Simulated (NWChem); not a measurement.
|  | SMILES | formula | geometry optimised at |
|---|---|---|---|
| A | C[O][InH][OH] | CH5InO2 | PBE-D3(BJ)/def2-SVP |
| B | [O+]#[C-]->[Ag][SH] | CHAgOS | PBE-D3(BJ)/def2-SVP |
| C | COCCO | C3H8O2 | PBE0/def2-SVP |
| D | [NH2][Mg][NH2] | MgN2H4 | PBE0/def2-SVP |

Q: Rank by vertical ionisation energy (ΔSCF), lowest first, as NWChem gives it at B3LYP/def2-SVP; def2 core potentials past Kr. Flexible species stand in one conformer each, which need not be the lowest.

A: D (8.06 eV), B (8.41 eV), A (9.24 eV), C (9.67 eV)
